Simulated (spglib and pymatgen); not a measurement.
## La(Fe$_{2}$B)$_{6}$ in R-3m

```cif
data_B18Fe36La3
_chemical_formula_sum 'La3 Fe36 B18'
_space_group_name_H-M_alt 'R-3m :H'
_space_group_IT_number 166
_space_group_name_Hall '-R 3 2"'
_cell_length_a 9.59339
_cell_length_b 9.59339
_cell_length_c 7.49611
_cell_angle_alpha 90.000
_cell_angle_beta 90.000
_cell_angle_gamma 120.000
loop_
_atom_site_label
_atom_site_type_symbol
_atom_site_symmetry_multiplicity
_atom_site_Wyckoff_symbol
_atom_site_fract_x
_atom_site_fract_y
_atom_site_fract_z
_atom_site_occupancy
La1 La 3 a 0.00000 0.00000 0.00000 1
Fe1 Fe 18 g 0.36690 0.36690 0.50000 1
Fe2 Fe 18 h 0.09010 0.18021 0.36911 1
B1 B 18 h 0.18316 0.36632 0.04506 1
```

What layers does a cut along (110) meet, and what is the surface unit cell?

Surface mesh 6.076 Å × 7.460 Å, angle 113.7°, area 41.52 Å². The stacking repeats (up to a lateral shift) every 4.797 Å. Layers (atoms within 0.1 Å grouped), per mesh:

```json
[
 {"layer": "1", "height (Å)": "0.01", "atoms": "Fe3", "gap to next (Å)": "0.47"},
 {"layer": "2", "height (Å)": "0.48", "atoms": "Fe2", "gap to next (Å)": "0.40"},
 {"layer": "3", "height (Å)": "0.88", "atoms": "B2", "gap to next (Å)": "0.47"},
 {"layer": "4", "height (Å)": "1.36", "atoms": "B2", "gap to next (Å)": "0.40"},
 {"layer": "5", "height (Å)": "1.76", "atoms": "Fe2", "gap to next (Å)": "0.47"},
 {"layer": "6", "height (Å)": "2.23", "atoms": "Fe3", "gap to next (Å)": "1.29"},
 {"layer": "7", "height (Å)": "3.52", "atoms": "La B2 Fe2", "gap to next (Å)": "1.29"}
]
```

Structure: Materials Project mp-1188975, relaxed with DFT. Analysis: spglib and pymatgen, 0.01 Å.
